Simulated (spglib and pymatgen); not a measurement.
Space group P-3m1 (No. 164); a = 6.049 Å, b = 6.049 Å, c = 7.699 Å, α = 90.00°, β = 90.00°, γ = 120.00°

```json
[
 {"atom": "Ba", "site": "1a", "symmetry": "-3m.", "x": "0.0000", "y": "0.0000", "z": "0.0000"},
 {"atom": "Ba", "site": "2d", "symmetry": "3m.", "x": "0.6667", "y": "0.3333", "z": "0.2998"},
 {"atom": "Sr", "site": "1b", "symmetry": "-3m.", "x": "0.0000", "y": "0.0000", "z": "0.5000"},
 {"atom": "Nb", "site": "2d", "symmetry": "3m.", "x": "0.3333", "y": "0.6667", "z": "0.1684"},
 {"atom": "O", "site": "6i", "symmetry": ".m.", "x": "0.1772", "y": "0.3543", "z": "0.3007"},
 {"atom": "O", "site": "3e", "symmetry": ".2/m.", "x": "0.0000", "y": "0.5000", "z": "0.0000"}
]
```

Problem. Do the factor-group analysis of the Γ-point phonons.

Solution. Point group -3m, 15 atoms in the primitive cell, 45 modes. Γ = 4A1g + A2g + 5Eg + 2A1u + 8A2u + 10Eu. Acoustic: A2u + Eu. IR active: 7A2u + 9Eu. Raman active: 4A1g + 5Eg. Silent: A2g + 2A1u. (Labels as in phonopy's character tables, standard setting.)

Structure: Materials Project mp-1103862, relaxed with DFT. Worked out with spglib and pymatgen to 0.01 Å.
